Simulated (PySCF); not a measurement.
Gas-phase reaction: SnF₄ + F₂O → SnO + 6 F

Computed with PySCF (xtb for GFN2) and rigid-rotor harmonic-oscillator thermochemistry at 1 bar. † marks an energy on the PBE0/def2-TZVP geometry and frequencies; other levels use their own. CCSD(T) freezes the core. Open shells (unrestricted): F (multiplicity 2, electronic degeneracy 6); the rest are closed-shell singlets. GFN2 has no spin-polarisation term. Spin-orbit splitting is ignored; it lowers the true energy and changes the entropy of F. Sn: scalar-relativistic def2 core potential, no spin-orbit coupling. CCSD(T) isn't extrapolated to the basis-set limit; its ΔH°(298 K) is 1352.5 kJ in def2-SVP and 1469.5 kJ in def2-TZVPP. The harmonic model lacks anharmonicity and excited electronic states, which grow with temperature; levels with a mode under 35 cm⁻¹ are left out. Warning, large T1 diagnostic: SnO (CCSD(T)/def2-TZVPP†).

ΔH° and ΔS° at 298 K: CCSD(T)/def2-TZVPP† 1470 kJ, 624 J/K; GFN2-xTB 1306 kJ, 585 J/K; HF/def2-TZVP† 753 kJ, 624 J/K; M06-2X/def2-TZVP† 1582 kJ, 624 J/K; PBE/def2-SVP 1677 kJ, 618 J/K.

Task: With the heat capacities included, give log10 K (1 bar) at 800, 1200, 1400, 1800, 2500 K from CCSD(T)/def2-TZVPP†, GFN2-xTB, HF/def2-TZVP†, M06-2X/def2-TZVP†, PBE/def2-SVP.

Result: 
```
T (K)  CCSD(T)/def2-TZVPP†  GFN2-xTB  HF/def2-TZVP†  M06-2X/def2-TZVP†  PBE/def2-SVP
-----  -------------------  --------  -------------  -----------------  ------------
800                  -63.0     -54.6          -16.2              -70.3         -76.9
1200                 -30.9     -26.1            0.3              -35.8         -40.3
1400                 -21.7     -18.0            5.0              -25.9         -29.9
1800                  -9.5      -7.1           11.3              -12.8         -15.9
2500                   2.5       3.5           17.4                0.1          -2.3
```
